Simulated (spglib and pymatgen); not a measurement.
This cell was written in a non-standard basis with a shifted origin.

```cif
data_CuGeSr
_chemical_formula_sum 'Cu1 Ge1 Sr1'
_space_group_name_H-M_alt 'P 1'
_space_group_IT_number 1
_cell_length_a 6.25038
_cell_length_b 6.25038
_cell_length_c 4.67023
_cell_angle_alpha 138.348
_cell_angle_beta 138.348
_cell_angle_gamma 38.817
loop_
_space_group_symop_operation_xyz
  'x, y, z'
loop_
_atom_site_label
_atom_site_type_symbol
_atom_site_fract_x
_atom_site_fract_y
_atom_site_fract_z
_atom_site_occupancy
Cu1 Cu 0.37028 0.18662 0.37947 1
Ge1 Ge 0.03694 0.85328 0.71281 1
Sr1 Sr 0.70361 0.51995 0.54614 1
```

What is the symmetry of this crystal? Give space group, standard cell and sites.

Hexagonal, point group -6m2, Pearson symbol hP3; the primitive cell holds 3 atoms. Sites, in one of the equivalent choices of origin:

Space group P-6m2 (No. 187); a = 4.1541 Å, b = 4.1541 Å, c = 4.6702 Å, α = 90.00°, β = 90.00°, γ = 120.00°

```tsv
atom	site	symmetry	x	y	z
Sr	1e	-6m2	0.6667	0.3333	0.0000
Cu	1b	-6m2	0.0000	0.0000	0.5000
Ge	1d	-6m2	0.3333	0.6667	0.5000
```

Coordinates from mp-1218273 of the Materials Project (computed, not measured). Worked out with spglib and pymatgen to 0.01 Å.
